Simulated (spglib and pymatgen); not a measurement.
Total pair distribution g(r) of the ideal crystal, all pairs weighted alike, broadened by a Gaussian of σ = 0.08 Å:

```
r (Å) | g(r)
      1.5 |  0.00
      1.6 |  0.01
      1.7 | ## 0.15
      1.8 | ############ 0.95
      1.9 | ##################### 1.66
      2.0 | ########### 0.89
      2.1 | ## 0.14
      2.2 | ### 0.27
      2.3 | ################### 1.55
      2.4 | ############################## 2.41
      2.5 | ################## 1.46
      2.6 | ############## 1.10
      2.7 | ############### 1.20
      2.8 | ############### 1.24
      2.9 | ###################### 1.75
      3.0 | ############### 1.22
      3.1 | ########## 0.77
      3.2 | ########## 0.77
      3.3 | ####### 0.59
      3.4 | ######## 0.64
      3.5 | ####### 0.55
      3.6 | ####### 0.53
      3.7 | ######## 0.63
      3.8 | ############ 0.98
      3.9 | ############### 1.20
      4.0 | ########### 0.91
      4.1 | ########### 0.90
      4.2 | ######################### 1.98
      4.3 | ######################## 1.97
      4.4 | ############## 1.09
      4.5 | ######### 0.75
      4.6 | ######### 0.72
      4.7 | ############# 1.06
      4.8 | ############# 1.02
      4.9 | ############ 0.93
      5.0 | ############## 1.10
      5.1 | ############# 1.05
      5.2 | ########## 0.78
      5.3 | ######## 0.66
      5.4 | ######### 0.73
      5.5 | ########## 0.84
      5.6 | ############## 1.11
      5.7 | ############### 1.20
      5.8 | ############## 1.10
      5.9 | ############## 1.10
      6.0 | ############ 0.96
```

Task: Which structure gives this pair distribution?
A. SmTaO4, C2/c (No. 15), a = 7.0984 Å, b = 11.1687 Å, c = 5.1058 Å, α = γ = 90.00°, β = 130.16°
B. Ta3O7F, Cmmm (No. 65), a = 6.4476 Å, b = 10.7291 Å, c = 3.8479 Å, α = β = γ = 90.00°
C. KTaO3, Pm-3m (No. 221), a = b = c = 3.9949 Å, α = β = γ = 90.00°
D. TaAlO4, C2/m (No. 12), a = 12.1352 Å, b = 3.7789 Å, c = 6.4617 Å, α = γ = 90.00°, β = 107.71°

Result: A, SmTaO4, C2/c (No. 15), a = 7.0984 Å, b = 11.1687 Å, c = 5.1058 Å, α = γ = 90.00°, β = 130.16°

Other candidates: TaAlO4, DFT-relaxed, Materials Project mp-14333; Ta3O7F, DFT-relaxed, Materials Project mp-753747; KTaO3, DFT-relaxed, Materials Project mp-3614.

Coordinates from mp-3756 of the Materials Project (computed, not measured). (spglib and pymatgen; tolerance 0.01 Å.)
